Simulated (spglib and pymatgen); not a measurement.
## SrLi2Ta2O7: one structure

The cell below is in an arbitrary setting: basis, origin, orientation and order of atoms are not standard.

```xyz
12
Lattice="-1.9704 5.9111 -9.0297 -1.9704 -1.9704 9.0297 3.9407 0.0000 0.0000" Properties=species:S:1:pos:R:3 pbc="T T T"
Li    -1.1589     4.0329    -0.6484
Li     0.8115     2.0625    -0.6484
O     -1.1589     2.0625    -1.1976
O     -1.1589     0.0922     5.7684
O     -1.1589     4.0329    -3.2612
O      0.8115     2.0625     1.9644
O      0.8115     0.0922     3.8664
O      2.7818     0.0922     1.9644
O      0.8115     0.0922    -0.0992
Sr     0.8115     4.0329    -5.1633
Ta     0.8115     0.0922     1.7703
Ta     2.7818     2.0625    -3.0671
```

Q: Determine the space group and list the independent atoms.

A: Tetragonal, point group 4/mmm, Pearson symbol tI24; the primitive cell holds 12 atoms. Sites, in one of the equivalent choices of origin:

Space group I4/mmm (No. 139); a = b = 3.941 Å, c = 18.059 Å, α = β = γ = 90.00°

```json
[
 {"atom": "Li", "site": "4d", "symmetry": "-4m2", "x": "0.0000", "y": "0.5000", "z": "0.2500"},
 {"atom": "Sr", "site": "2a", "symmetry": "4/mmm", "x": "0.0000", "y": "0.0000", "z": "0.0000"},
 {"atom": "Ta", "site": "4e", "symmetry": "4mm", "x": "0.0000", "y": "0.0000", "z": "0.3839"},
 {"atom": "O", "site": "2b", "symmetry": "4/mmm", "x": "0.0000", "y": "0.0000", "z": "0.5000"},
 {"atom": "O", "site": "8g", "symmetry": "2mm.", "x": "0.0000", "y": "0.5000", "z": "0.1053"},
 {"atom": "O", "site": "4e", "symmetry": "4mm", "x": "0.0000", "y": "0.0000", "z": "0.2804"}
]
```

Coordinates from mp-6259 of the Materials Project (computed, not measured). Analysis: spglib and pymatgen, 0.01 Å.
